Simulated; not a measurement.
Consider the energy of one form of GaN over another. The value is E(A) − E(B), in meV per atom.

A: GaN (NiAs type, P6₃/mmc), 4 atoms in the cell; this is a structure built by hand that this text hasn't matched to a measured one, k-point mesh 18×18×8 on the run's own vectors.
```
CELL_PARAMETERS angstrom
      3.00548     0.00000     0.00000
     -1.50274     2.60282     0.00000
      0.00000     0.00000     5.09575
ATOMIC_POSITIONS crystal
  Ga 0.00000 0.00000 0.00000
  Ga 0.00000 0.00000 0.50000
  N  0.33333 0.66667 0.25000
  N  0.66667 0.33333 0.75000
```

B: GaN (rock salt, Fm-3m), 2 atoms in the cell; this is a structure built by hand that this text hasn't matched to a measured one, k-point mesh 14×14×14 on the run's own vectors.
```
CELL_PARAMETERS angstrom
      0.00000     2.13423     2.13423
      2.13423     0.00000     2.13423
      2.13423     2.13423     0.00000
ATOMIC_POSITIONS crystal
  Ga 0.00000 0.00000 0.00000
  N  0.50000 0.50000 0.50000
```

Computed with an electronic-structure code (plane waves, PAW), its PAW set soft_1, cutoff 420 eV. The structures are at rest with PBE; other levels are single points on them. HSE06 runs on coarser k-point meshes, mended by the PBE difference between the two meshes. Neutral cells; Fermi-Dirac smearing of at most 0.05 eV in the solids, energies taken to zero width. The lattices are those relaxed with PBE, so at other levels the solids can be strained, which adds to the spread. A dispersion term (D3(BJ), or D4 for r2SCAN) was computed beside these levels and is taken off wherever the name lacks it. No zero-point or thermal terms. No phonons were computed, so the higher form may be unstable once its symmetry is let go.

Question: Give the value at the level HSE06.

Answer: 152 meV/atom for A less B, so GaN (rock salt, Fm-3m) (B) lies lower.

Question: How does the value move with the functional?

Answer: 
```tsv
Functional	value (meV/atom)	less HSE06
PBE	131	-21
```

The levels span 21 meV/atom, from PBE (131) to HSE06 (152).

The program is an electronic-structure code.
